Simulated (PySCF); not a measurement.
Si(H)(Me)2(SMe), C3H10SSi, SMILES CS[SiH](C)C, singlet, GFN2-xTB optimised geometry.

```
15

Si     0.27    -0.94     0.00
C      2.16    -0.94     0.00
C     -0.43    -1.82     1.53
S     -0.33     1.14     0.00
C     -2.14     0.96     0.05
H     -0.29    -1.53    -1.22
H      2.54    -1.95    -0.02
H      2.55    -0.41    -0.87
H      2.56    -0.45     0.89
H     -1.52    -1.87     1.50
H     -0.15    -1.31     2.45
H     -0.06    -2.84     1.59
H     -2.46     0.32    -0.77
H     -2.43     0.54     1.01
H     -2.56     1.95    -0.06
```

Density from PySCF with PBE0/def2-TZVP at that geometry.

Minimum of the electron density along straight lines between bonded atoms, close to the bond critical point (lines longer than 1.1 times the sum of covalent radii, or with two minima, are not listed):

```
bond    length / Å  ρ at the minimum / e bohr⁻³  ∇²ρ there / e bohr⁻⁵  position (fraction from the first atom)
------  ----------  ---------------------------  --------------------  ---------------------------------------
Si1–C2       1.892                        0.119                  0.15                                     0.39
Si1–C3       1.902                        0.117                  0.15                                     0.39
Si1–S4       2.162                        0.097                  0.09                                     0.36
S4–C5        1.820                        0.177                 -0.28                                     0.53
Si1–H6       1.469                        0.124                  0.17                                     0.49
C2–H7        1.085                        0.275                 -0.92                                     0.64
C2–H8        1.085                        0.276                 -0.93                                     0.64
C2–H9        1.086                        0.275                 -0.92                                     0.64
C3–H10       1.087                        0.274                 -0.92                                     0.64
C3–H11       1.087                        0.274                 -0.92                                     0.64
C3–H12       1.086                        0.274                 -0.92                                     0.64
C5–H13       1.085                        0.283                 -0.99                                     0.65
C5–H14       1.085                        0.283                 -0.99                                     0.65
C5–H15       1.085                        0.283                 -0.99                                     0.65
```
